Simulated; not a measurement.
Quick settings and what they miss: CaGa₄ (P1, 5 atoms in the cell)

Self-consistent single point.

```
CaGa4
1.0
   -2.16385     2.16385     5.31362
    2.16385    -2.16385     5.31362
    2.16385     2.16385    -5.31362
Ca Ga
1 4
Direct
  0.98342   0.00346   0.97806
  0.26026   0.76983   0.53011
  0.72313   0.24901   0.48491
  0.39077   0.36999   0.00381
  0.64242   0.60772   0.00311
```

Computed with PBEsol, default PAW files made with PBE (plane waves).

Base settings: basis.ecutwfc = 30.9 Ry; kpoints.mp_grid.grid = 5 5 7; hamiltonian.xc = pbesol; hamiltonian.pseudopotentials = {kind: paw} (the program's default PAW files); scf.occupations.method = cold; scf.occupations.width = 0.0147 Ry.

Tight run (finer mesh or higher cutoff; not a proven limit): basis.ecutwfc: 30.9 Ry → 43.4 Ry; kpoints.mp_grid.grid: 5 5 7 → 7 7 10; scf.convergence.dr2_threshold: default (1e-07 eV) → 1e-09 eV. It gave Fermi level (on the code's own zero) 9.75 eV; pressure 0.42 GPa; largest force (vector length) 1.284 eV/Å.

Quick runs, as changes from the base:
- A: the base itself
- B: basis.ecutwfc: 30.9 Ry → 21.7 Ry; kpoints.mp_grid.grid: 5 5 7 → 4 4 4; scf.occupations.method: cold → fermi_dirac; scf.occupations.width: 0.0147 Ry → 0.02 Ry
- C: kpoints.mp_grid.grid: 5 5 7 → 4 4 4; scf.occupations.method: cold → gaussian; scf.occupations.width: 0.0147 Ry → 0.02 Ry
- D: basis.ecutwfc: 30.9 Ry → 18.4 Ry; kpoints.mp_grid.grid: 5 5 7 → 1 1 1; scf.occupations.method: cold → gaussian
- E: basis.ecutwfc: 30.9 Ry → 15.4 Ry; kpoints.mp_grid.grid: 5 5 7 → 2 2 2

Energies are extrapolated to zero smearing width, which holds to low order in the width alone.

The count of work is k-points × plane waves × bands × iterations; it is no time. 

Pressures in the table are the program's without its Pulay estimate, at a fixed set of plane waves; the tight run's value above holds the estimate.

The starting cell comes from a database of computed structures (which also holds hypothetical and non-ambient phases and stackings), without a prior relaxation at this level. Its atoms were displaced at random from the sites of space group no. 139. In the base run, forces exceed 1 eV/Å.

| run | energy less tight (meV/atom) | pressure less tight (GPa) | largest miss in a force vector (eV/Å) | count of work / tight |
|---|---|---|---|---|
| A | 2.4 | -0.03 | 0.032 | 0.17 |
| B | 120.9 | -9.74 | 0.258 | 0.045 |
| C | -7.0 | -0.02 | 0.258 | 0.069 |
| D | 2038.6 | -48.88 | 2.185 | 0.0011 |
| E | 5478.9 | -195.34 | 1.217 | 0.0069 |

Among the runs at the tight run's level, the energy misses run from 2.4 to 5478.9 meV/atom.

Left out of this page: 1 run of the series outside the window shown, repeating another row's setting, or not comparable.

Keys are those of the program.
